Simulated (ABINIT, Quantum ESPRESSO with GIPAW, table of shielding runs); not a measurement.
# Shieldings in MgO (Periclase) in space group Fm-3m from a nuclear dipole's orbital moment, part 2 of 2

How well do two plane-wave methods agree on the shieldings of MgO (Periclase) in space group Fm-3m?

ABINIT 10.8.3 and Quantum ESPRESSO with GIPAW.

So far: The starting structure; GIPAW: ground state; GIPAW: response.

The database entry behind the starting cell differs from later determinations by our own check (about 0.1 % long), so it need not match the best structure at ambient conditions.

### Step 4. Converse method: dipole on Mg1; PBE, zora 0, 22 Ha, 5×5×5 (4 shifts)

Level of this step: DFT, PBE, plane-wave PAW (JTH 2.0), scalar-relativistic datasets, non-relativistic dipole terms (zora 0), shielding from the orbital moment that a nuclear dipole induces (ABINIT).

A nuclear dipole of one atomic unit is put on one atom. The ground state with the dipole is followed by the k-derivatives of the wave functions, and the induced orbital moment, with its sign turned, is the shielding tensor applied to the dipole's direction; the site's symmetry gives the rest. The dipole breaks time reversal, so the whole zone is sampled. JTH 2.0 datasets hold the cores' Lamb term.

Contents of run.abi:

```
ndtset 2
acell 3*1.0 Angstrom
rprim
  0.00000000 2.10850000 2.10850000
  2.10850000 0.00000000 2.10850000
  2.10850000 2.10850000 0.00000000
natom 2
ntypat 2
znucl 12 8
typat 1 2
xred
  0.00000000 0.00000000 0.00000000
  0.50000000 0.50000000 0.50000000
pseudos "Mg_PBE_JTH.xml, O_PBE_JTH.xml"
ecut 22
pawecutdg 44
pawovlp -1
kptopt 3
ngkpt 5 5 5
nshiftk 4
shiftk 0.5 0.5 0.5  0.5 0 0  0 0.5 0  0 0 0.5
nband 8
occopt 1
nsym 1
symmorphi 0
istwfk *1
chkprim 0
chksymbreak 0
chksymtnons 0
optforces 0
optstress 0
pawcpxocc 2
usexcnhat 0
paral_atom 0
paral_kgb 0
prtden 0
prteig 0
prtebands 0
prtgsr 0
natnd 1
iatnd 1
atndlist 1 0 0
tolvrs1 1d-14
nstep1 50
rfddk2 1
rfdir2 1 1 1
iscf2 -3
getwfk2 -1
orbmag2 2
tolwfr2 1d-18
nstep2 30
prtwf2 0
```

On the command line:

```bash
> abinit run.abi > log
```

Numbers of over 12 decimals in the logs are rounded to 6 here.

Output:

```text
DATASET    1 : space group P1 (#  1); Bravais aP (primitive triclinic)
[...]
Values of the parameters that define the memory need for DATASET  1.
     intxc =       0    ionmov =       0      iscf =      17    lmnmax =       8
     lnmax =       4     mgfft =      24  mpssoang =       2    mqgrid =    3001
     natom =       2  nloc_mem =       2    nspden =       1   nspinor =       1
    nsppol =       1      nsym =       1    n1xccc =       1    ntypat =       2
    occopt =       1   xclevel =       2
       mpw =         632          nfft =       13824          nkpt =         500
 PAW method is used; the additional fine FFT grid is defined by:
   mgfftf=        36    nfftf =     46656
[...]
DATASET    2 : space group P1 (#  1); Bravais aP (primitive triclinic)
[...]
Values of the parameters that define the memory need for DATASET  2 (RF).
     intxc =       0      iscf =      -3    lmnmax =       8     lnmax =       4
     mgfft =      24  mpssoang =       2    mqgrid =    3001     natom =       2
  nloc_mem =       2    nspden =       1   nspinor =       1    nsppol =       1
      nsym =       1    n1xccc =       1    ntypat =       2    occopt =       1
   xclevel =       2
      nfft =       13824          nkpt =         500
[...]
acell      1.8897261259E+00  1.8897261259E+00  1.8897261259E+00 Bohr
              amu      2.43050000E+01  1.59994000E+01
         atndlist      1.0000000000E+00  0.0000000000E+00  0.0000000000E+00
[...]
ecut      2.20000000E+01 Hartree
           getwfk1          0
           getwfk2         -1
            iatnd        1    0
             iscf1         17
             iscf2         -3
              ixc     -101130
           jdtset        1    2
     [kpt list left out]
           kptopt           3
         kptrlatt        5   -5    5     -5    5    5     -5   -5    5
[...]
natnd           1
            natom           2
            nband           8
           ndtset           2
            ngfft          24      24      24
          ngfftdg          36      36      36
             nkpt         500
            nstep1         50
            nstep2         30
             nsym           1
           ntypat           2
        nucdipmom      1.0000000000E+00  0.0000000000E+00  0.0000000000E+00
[...]
occ      2.000000  2.000000  2.000000  2.000000  2.000000  2.000000
[...]
optforces           0
        optstress           0
           orbmag1          0
           orbmag2          2
        pawcpxocc           2
        pawecutdg      4.40000000E+01 Hartree
          pawovlp     -1.0000000000E+00
[...]
rfddk1          0
            rfddk2          1
            rprim      0.0000000000E+00  2.1085000000E+00  2.1085000000E+00
[...]
shiftk      5.00000000E-01  5.00000000E-01  5.00000000E-01
          spgroup           1
        symmorphi           0
           tolvrs1     1.00000000E-14
           tolvrs2     0.00000000E+00
           tolwfr1     0.00000000E+00
           tolwfr2     1.00000000E-18
            typat      1  2
        usexcnhat           0
           useylm           1
     [wtk list left out]
[...]
xred      0.0000000000E+00  0.0000000000E+00  0.0000000000E+00
[...]
znucl       12.00000    8.00000
[...]
dimensions: {natom: 2, nkpt: 500, mband: 8, nsppol: 1, nspinor: 1, nspden: 1, mpw: 632, }
cutoff_energies: {ecut:  22.0, pawecutdg:  44.0, }
electrons: {nelect:   1.60000000E+01, charge:   0.00000000E+00, occopt:   1.00000000E+00, tsmear:   1.00000000E-02, }
[...]
Unit cell volume ucvol=  1.2651657E+02 bohr^3
[...]
Coarse grid specifications (used for wave-functions):
[...]
Fine grid specifications (used for densities):
[...]
2.59069307E+02                                ecore*ucvol(ha*bohr**3)
[...]
solver: {iscf: 17, nstep: 50, nline: 4, wfoptalg: 10, }
tolerances: {tolvrs: 1.00E-14, }
[...]
ETOT  1  -77.145502629813    -7.715E+01 1.062E+01 2.667E+00
 ETOT  2  -79.942599228719    -2.797E+00 6.526E-02 5.396E+01
 ETOT  3  -79.897200586087     4.540E-02 2.260E-04 2.788E+01
 ETOT  4  -79.890338811304     6.862E-03 5.657E-06 2.455E+01
 ETOT  5  -79.845303254672     4.504E-02 1.677E-03 1.393E+00
 ETOT  6  -79.843947278799     1.356E-03 4.537E-05 3.561E-02
 ETOT  7  -79.844020008818    -7.273E-05 5.010E-07 2.740E-02
 ETOT  8  -79.843982886383     3.712E-05 2.474E-07 9.559E-03
 ETOT  9  -79.843962349144     2.054E-05 5.522E-07 1.832E-05
 ETOT 10  -79.843962730049    -3.809E-07 3.591E-09 7.704E-05
 ETOT 11  -79.843962583821     1.462E-07 6.078E-09 4.285E-07
 ETOT 12  -79.843962584131    -3.095E-10 1.146E-10 2.333E-07
 ETOT 13  -79.843962583687     4.438E-10 3.125E-11 1.197E-09
 ETOT 14  -79.843962583693    -5.741E-12 3.633E-13 9.388E-10
 ETOT 15  -79.843962583692     3.837E-13 6.634E-14 5.590E-10
 ETOT 16  -79.843962583691     7.674E-13 1.303E-14 6.145E-11
 ETOT 17  -79.843962583691     1.705E-13 3.136E-15 4.161E-14
[...]
f-sum rule ratio=    5.6886881551E-01
 Expectation of eigenvalue derivatives (hartree) for nkpt= 500  k points:
  (in case of degenerate eigenvalues, averaged derivative)
 [levels by k-point left out]

 Nine components of 2nd-order total energy (hartree) are
 1,2,3: 0th-order hamiltonian combined with 1st-order wavefunctions
     kin0=   2.98818071E+01 eigvalue=   1.05390663E+00  local=  -1.28808385E+01  nclr dpl0=   1.26069566E-08
 4,5,6: 1st-order hamiltonian combined with 1st and 0th-order wfs
     kin1=  -3.39498735E+01  Hartree=   0.00000000E+00     xc=   0.00000000E+00  nclr dpl1=   3.79296649E-10
 7,8,9: eventually, occupation + non-local contributions
    edocc=   0.00000000E+00     enl0=   6.58406487E-01   enl1=  -8.25510526E+00
 10: eventually, PAW "on-site" Hxc contribution: epaw1=   0.00000000E+00
 1-10 gives the relaxation energy (to be shifted if some occ is /=2.0)
   erelax=  -2.34916970E+01
 11 Contribution from 1st-order change of wavefunctions overlap
 eovl1 =  -2.38920764E+00
  No Ewald or frozen-wf contrib.: the relaxation energy is the total one
 2DEtotal=   -0.2349169701E+02 Ha. Also 2DEtotal=   -0.639241640901E+03 eV
    (  non-var. 2DEtotal :   -2.3491697010E+01 Ha)
[...]
symkpt : not enough symmetry to change the number of k points.

 Initialisation of the first-order wave-functions :
  ireadwf=   0
[...]
solver: {iscf: -3, nstep: 30, nline: 4, wfoptalg: 10, }
tolerances: {tolwfr: 1.00E-18, }
[...]
ETOT  6  -23.491697009515     -1.492E-13 1.582E-15 0.000E+00
 ETOT  7  -23.491697009515     -1.279E-13 1.264E-17 0.000E+00
 ETOT  8  -23.491697009515     -1.066E-14 9.964E-19 0.000E+00

 At SCF step    8   max residual=  9.96E-19 < tolwfr=  1.00E-18 =>converged.
[...]
----iterations are completed or convergence reached----
[...]
f-sum rule ratio=    5.6886881551E-01
 Expectation of eigenvalue derivatives (hartree) for nkpt= 500  k points:
  (in case of degenerate eigenvalues, averaged derivative)
 [levels by k-point left out]

 Nine components of 2nd-order total energy (hartree) are
 1,2,3: 0th-order hamiltonian combined with 1st-order wavefunctions
     kin0=   2.98818071E+01 eigvalue=   1.05390663E+00  local=  -1.28808385E+01  nclr dpl0=   1.26069564E-08
 4,5,6: 1st-order hamiltonian combined with 1st and 0th-order wfs
     kin1=  -3.39498735E+01  Hartree=   0.00000000E+00     xc=   0.00000000E+00  nclr dpl1=   3.79296788E-10
 7,8,9: eventually, occupation + non-local contributions
    edocc=   0.00000000E+00     enl0=   6.58406487E-01   enl1=  -8.25510526E+00
 10: eventually, PAW "on-site" Hxc contribution: epaw1=   0.00000000E+00
 1-10 gives the relaxation energy (to be shifted if some occ is /=2.0)
   erelax=  -2.34916970E+01
 11 Contribution from 1st-order change of wavefunctions overlap
 eovl1 =  -2.38920764E+00
  No Ewald or frozen-wf contrib.: the relaxation energy is the total one
 2DEtotal=   -0.2349169701E+02 Ha. Also 2DEtotal=   -0.639241640899E+03 eV
    (  non-var. 2DEtotal :   -2.3491697010E+01 Ha)
[...]
symkpt : not enough symmetry to change the number of k points.

 Initialisation of the first-order wave-functions :
  ireadwf=   0
[...]
solver: {iscf: -3, nstep: 30, nline: 4, wfoptalg: 10, }
tolerances: {tolwfr: 1.00E-18, }
[...]
ETOT  2  -23.491686920502     -1.005E-02 5.966E-05 0.000E+00
 ETOT  3  -23.491696994128     -1.007E-05 1.794E-07 0.000E+00
 ETOT  4  -23.491697009360     -1.523E-08 2.939E-10 0.000E+00
 ETOT  5  -23.491697009388     -2.802E-11 6.677E-13 0.000E+00
 ETOT  6  -23.491697009388      1.421E-14 1.582E-15 0.000E+00
 ETOT  7  -23.491697009388      1.030E-13 1.264E-17 0.000E+00
 ETOT  8  -23.491697009388      3.197E-14 9.964E-19 0.000E+00

 At SCF step    8   max residual=  9.96E-19 < tolwfr=  1.00E-18 =>converged.
[...]
----iterations are completed or convergence reached----
[...]
f-sum rule ratio=    5.6886881550E-01
 Expectation of eigenvalue derivatives (hartree) for nkpt= 500  k points:
  (in case of degenerate eigenvalues, averaged derivative)
 [levels by k-point left out]

 Nine components of 2nd-order total energy (hartree) are
 1,2,3: 0th-order hamiltonian combined with 1st-order wavefunctions
     kin0=   2.98818071E+01 eigvalue=   1.05390663E+00  local=  -1.28808385E+01  nclr dpl0=   1.26069564E-08
 4,5,6: 1st-order hamiltonian combined with 1st and 0th-order wfs
     kin1=  -3.39498735E+01  Hartree=   0.00000000E+00     xc=   0.00000000E+00  nclr dpl1=   3.79296823E-10
 7,8,9: eventually, occupation + non-local contributions
    edocc=   0.00000000E+00     enl0=   6.58406487E-01   enl1=  -8.25510526E+00
 10: eventually, PAW "on-site" Hxc contribution: epaw1=   0.00000000E+00
 1-10 gives the relaxation energy (to be shifted if some occ is /=2.0)
   erelax=  -2.34916970E+01
 11 Contribution from 1st-order change of wavefunctions overlap
 eovl1 =  -2.38920764E+00
  No Ewald or frozen-wf contrib.: the relaxation energy is the total one
 2DEtotal=   -0.2349169701E+02 Ha. Also 2DEtotal=   -0.639241640896E+03 eV
    (  non-var. 2DEtotal :   -2.3491697010E+01 Ha)
[...]
Orbital magnetic moment computed with DFPT derivative wavefunctions

 Orbital magnetic moment, Cartesian directions :
 -5.24185159E-04 -7.45524044E-10  3.99703101E-10

 Chern vector, Cartesian directions :
  6.76709789E-09  4.21082650E-13 -8.70778566E-13

 Orbital magnetic moment, term-by-term breakdown :
     rho(1) CC :  -1.12244300E-04 -6.88910909E-11  5.73837381E-11
    rho(1) VV1 :  -4.56231242E-04 -3.43045687E-11  8.06340484E-11
    rho(1) VV2 :  -8.51308580E-04 -5.25727611E-11  1.69020044E-10
     rho(0) NL :   1.18099499E-03 -1.84030788E-10 -1.14702952E-10
   <L_R> terms :   3.77679725E-04 -4.05722389E-10  2.07363088E-10
 <A0.An> terms :  -2.50258261E-04 -2.44666617E-15  5.13428374E-15
    Lamb terms :  -4.12817495E-04  0.00000000E+00  0.00000000E+00
 Chern vector, term-by-term breakdown :
  Ch CC :  -5.80746418E-07  5.22633838E-13 -5.21863940E-13
 Ch vv1 :   5.87513516E-07 -1.01551598E-13 -3.48914167E-13
 Ch vv2 :  -2.20228566E-19  4.09805781E-19 -4.58913758E-19
[...]
---- first-order wavefunction calculations are completed ----

 respfn : d/dk was computed, but no 2DTE, so no DDB output.

== END DATASET(S) ==

[key lines of the parts left out:]
Total energy DC (eV): -7.50260270241859E+03
```

Hardware: 1 thread of Intel Xeon at 2.70GHz, shared host.

Along the dipole the shielding is 524.2 ppm. The Chern vector, which should vanish, has length 6.8e-09.

### Step 5. Converse method: dipole on Mg1; PBE, zora 0, 22 Ha, 4×4×4 (4 shifts)

Against the first converse run the mesh is changed, to see how fast the orbital moment converges.

run.abi, as its differences from that of step 4:

```diff
@@ -18,3 +18,3 @@
 kptopt 3
-ngkpt 5 5 5
+ngkpt 4 4 4
 nshiftk 4
```

On the command line:

```bash
> abinit run.abi > log
```

Output:

```text
[... set-up and SCF cycles left out ...]

 Orbital magnetic moment computed with DFPT derivative wavefunctions

 Orbital magnetic moment, Cartesian directions :
 -5.24375009E-04 -1.63567592E-11 -2.63704495E-10

 Chern vector, Cartesian directions :
 -9.72068631E-09 -2.29134543E-14 -1.85637429E-12

 Orbital magnetic moment, term-by-term breakdown :
     rho(1) CC :  -1.12535332E-04 -2.08183317E-11  7.38457113E-11
    rho(1) VV1 :  -4.56141538E-04  6.43670165E-11 -4.89272312E-11
    rho(1) VV2 :  -8.51308810E-04 -1.08104359E-10 -2.42403855E-10
     rho(0) NL :   1.18100121E-03  1.78994350E-10 -4.19952197E-11
   <L_R> terms :   3.77685199E-04 -1.30802797E-10 -4.21687363E-12
 <A0.An> terms :  -2.50258244E-04  7.36216836E-15 -7.02702890E-15
    Lamb terms :  -4.12817495E-04  0.00000000E+00  0.00000000E+00
 Chern vector, term-by-term breakdown :
  Ch CC :  -5.97684852E-07  3.30943526E-13 -6.61590839E-13
 Ch vv1 :   5.87964166E-07 -3.53856982E-13 -1.19478361E-12
 Ch vv2 :   1.07626124E-19  1.14215000E-21  1.65426312E-19
[...]
---- first-order wavefunction calculations are completed ----

 respfn : d/dk was computed, but no 2DTE, so no DDB output.

== END DATASET(S) ==
```

Along the dipole the shielding is 524.4 ppm. The Chern vector, which should vanish, has length 9.7e-09.

### Step 6. Converse method: dipole on Mg1; PBE, zora 0, 22 Ha, 3×3×3 (4 shifts)

Against the first converse run the mesh is changed, to see how fast the orbital moment converges.

run.abi, as its differences from that of step 5:

```diff
@@ -18,3 +18,3 @@
 kptopt 3
-ngkpt 4 4 4
+ngkpt 3 3 3
 nshiftk 4
```

On the command line:

```bash
> abinit run.abi > log
```

Output:

```text
[... set-up and SCF cycles left out ...]

 Orbital magnetic moment computed with DFPT derivative wavefunctions

 Orbital magnetic moment, Cartesian directions :
 -5.25080701E-04  1.33261138E-09 -1.04089620E-09

 Chern vector, Cartesian directions :
 -7.79427616E-08 -1.90132135E-12  3.09502170E-12

 Orbital magnetic moment, term-by-term breakdown :
     rho(1) CC :  -1.13506321E-04  1.01252036E-10 -1.57179349E-10
    rho(1) VV1 :  -4.55874798E-04  1.94540226E-10 -4.19295276E-10
    rho(1) VV2 :  -8.51334015E-04  1.10919869E-09 -9.50276106E-10
     rho(0) NL :   1.18101472E-03  1.13835743E-10 -2.50975249E-10
   <L_R> terms :   3.77695304E-04 -1.86175876E-10  7.36808856E-10
 <A0.An> terms :  -2.50258093E-04 -3.94411685E-14  2.09202868E-14
    Lamb terms :  -4.12817495E-04  0.00000000E+00  0.00000000E+00
 Chern vector, term-by-term breakdown :
  Ch CC :  -6.67531157E-07 -8.16186897E-13  7.77956050E-13
 Ch vv1 :   5.89588395E-07 -1.08513343E-12  2.31706445E-12
 Ch vv2 :  -1.11384833E-19 -1.02524572E-18  1.20035313E-18
[...]
---- first-order wavefunction calculations are completed ----

 respfn : d/dk was computed, but no 2DTE, so no DDB output.

== END DATASET(S) ==
```

Along the dipole the shielding is 525.1 ppm. The Chern vector, which should vanish, has length 7.8e-08.

### Step 7. All levels side by side

The runs with the dipole on the other atom differ from those above in iatnd alone.

```csv
level,dipole on,shielding along it (ppm),Chern vector
"PBE, zora 0, 22 Ha, 5×5×5 (4 shifts)",Mg1,524.2,6.8e-09
"PBE, zora 0, 22 Ha, 5×5×5 (4 shifts)",O2,188.6,7.5e-08
"PBE, zora 0, 22 Ha, 4×4×4 (4 shifts)",Mg1,524.4,9.7e-09
"PBE, zora 0, 22 Ha, 4×4×4 (4 shifts)",O2,190.7,2.5e-07
"PBE, zora 0, 22 Ha, 3×3×3 (4 shifts)",Mg1,525.1,7.8e-08
"PBE, zora 0, 22 Ha, 3×3×3 (4 shifts)",O2,196.2,7.8e-07
```

Isotropic shieldings in ppm, all without the macroscopic shape term. Core time is summed over the runs of a row, on shared hosts.

```csv
method,functional,relativity,cutoff,mesh,core time,σ Mg1,σ O2
GIPAW,PBE,scalar,65 Ry,11×11×11,11 min,530.1,189.1
converse,PBE,zora 0,22 Ha,"5×5×5, 4 shifts",-,524.2,188.6
converse (too coarse for a site),PBE,zora 0,22 Ha,"4×4×4, 4 shifts",-,524.4,190.7
converse (too coarse for a site),PBE,zora 0,22 Ha,"3×3×3, 4 shifts",-,525.1,196.2
```

### Step 8. Summary of results

| Quantity | Value |
| --- | --- |
| σ_iso of 25Mg (Mg1), GIPAW | 530.1 ppm |
| σ_iso of 25Mg (Mg1), converse, zora 0 | 524.2 ppm |
| σ_iso of 17O (O2), GIPAW | 189.1 ppm |
| σ_iso of 17O (O2), converse, zora 0 | 188.6 ppm |

**Reading.** Without spin-orbit coupling the converse values lie -5.9 ppm (Mg1) and -0.5 ppm (O2) from GIPAW's. From mesh 4×4×4, 4 shifts to 5×5×5, 4 shifts the converse values move by -0.2 ppm (Mg1) and -2.0 ppm (O2). This build of gipaw.x prints that it isn't audited and that its numbers are no references by themselves. GIPAW's mesh and the cutoffs were not varied. Atoms are fixed at the given structure, with no thermal motion. The shape term of a sphere, left out, would add about 11 ppm to every shielding, by GIPAW's valence susceptibility.

[Banner, clock, file and dataset-listing lines were taken out of the logs.]

[Logs are printed without paths, hosts, clocks, repeated set-up lines and the standing remarks that a program may print on its own settings, such as how far it seeks lower states.]

[Hosts, paths, dates, database ids (printed as entryN), source tags and the programs' standing remarks are cut or masked in the printed files.]

[This study's Quantum ESPRESSO runs used a patched development version (8.0dev).]
